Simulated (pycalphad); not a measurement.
Source of the numbers: pycalphad with the COST 507 light-alloy database (1999); pressure 1 atm. The data set is of 1999 and partly superseded. Amounts are mole fractions of atoms. Diffusion is slow at the low end, where real alloys seldom reach equilibrium.

### Question
Give the equilibrium state of Ti-44.18Al (wt.%) at 720 K.

### Answer
ALTI, fraction 0.896, with 43.2 Al wt.%; AL2TI, fraction 0.104, with 53.0 Al wt.%.

Database names, with the compositions (at.%) that they take in these runs: ALTI: Al 57 Ti 42; AL2TI: Al 67 Ti 33.
